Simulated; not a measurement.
System: C₂HN₂, charge 1, singlet. A triplet may lie lower; no result for it is given here. C2HN2+ (SMILES N#CC#[NH+]).
B3LYP-D3(BJ)/def2-TZVP minimum from the program:
```xyz
5

N      0.0000     0.0000    -1.7202
C      0.0000     0.0000    -0.5819
C      0.0000     0.0000     0.7831
N      0.0000     0.0000     1.9386
H      0.0000     0.0000    -2.7359
```
Charge +1, spin multiplicity 1.

Hartree-Fock and MP2 correlation energies in hartree. UHF or UKS for unpaired electrons; spin-orbit terms are left out. Correlated methods leave the cores frozen. No relativity. The restricted determinant of C2HN2+ (N#CC#[NH+], singlet) is unstable towards broken spin symmetry in at least one set run.

| basis | X | E(HF) | E(corr, MP2) |
|---|---|---|---|
| cc-pVTZ | 3 | -184.90927 | -0.66934 |
| cc-pVQZ | 4 | -184.92110 | -0.71108 |
| cc-pV5Z | 5 | -184.92360 | withheld |

Q: Fit E(corr) = E∞ + A/X³ to X = 3 and 4, predict X = 5, and compare with the run.

A: A = (-0.66934 - (-0.71108))/(1/27 - 1/64) = 1.9494; E∞ = -0.71108 - A/64 = -0.74154; at X = 5, E∞ + A/125 = -0.72594. The run gave -0.72737, 1.43 mEh below the prediction. The same form on X = 4 and 5 gives E∞ = -0.74446, 2.92 mEh below the first estimate.
